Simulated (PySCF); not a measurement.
Gas-phase reaction: 2 F + O = F₂O

Method: PySCF energies plus ideal-gas RRHO corrections (1 bar). 'Table' is the NASA 1993 thermochemical table (part measured, part estimated). † marks an energy on the PBE0/def2-TZVP geometry and frequencies. CCSD(T) freezes the core. Open shells (unrestricted): F (multiplicity 2, electronic degeneracy 6), O (multiplicity 3, electronic degeneracy 9); the rest are closed-shell singlets. Spin-orbit splitting is ignored; it lowers the true energy and changes the entropy of F, O. B3LYP is the form with VWN-RPA correlation. CCSD(T) isn't extrapolated to the basis-set limit; its ΔH°(298 K) is -288.0 kJ in def2-SVP and -344.1 kJ in def2-TZVPP. The harmonic model lacks anharmonicity and excited electronic states, which grow with temperature; levels with a mode under 35 cm⁻¹ are left out. The table's entry may be an old estimate for F₂O (not checked at source).

ΔH° and ΔS° at 298 K: table -383 kJ, -231 J/K; B3LYP/def2-TZVP† -382 kJ, -237 J/K; CCSD(T)/def2-TZVPP† -344 kJ, -237 J/K; M06-2X/def2-TZVP† -368 kJ, -237 J/K.

**Question.** With the heat capacities included, give log10 K at 500, 600, 1000, 1200, 1800 K for each.

**Answer.** 
```csv
T (K),table,B3LYP/def2-TZVP†,CCSD(T)/def2-TZVPP†,M06-2X/def2-TZVP†
500,27.9,27.5,23.5,25.9
600,21.1,20.7,17.4,19.4
1000,7.5,7.2,5.2,6.4
1200,4.1,3.8,2.1,3.2
1800,-1.6,-1.9,-3.0,-2.3
```
Ten kJ in ΔG° is worth 1.04 decades in K at 500 K and 0.29 at 1800 K. Holding ΔH° and ΔS° at their 298 K values would give -0.9 (table), -1.3 (B3LYP/def2-TZVP†), -2.4 (CCSD(T)/def2-TZVPP†) at 1800 K.
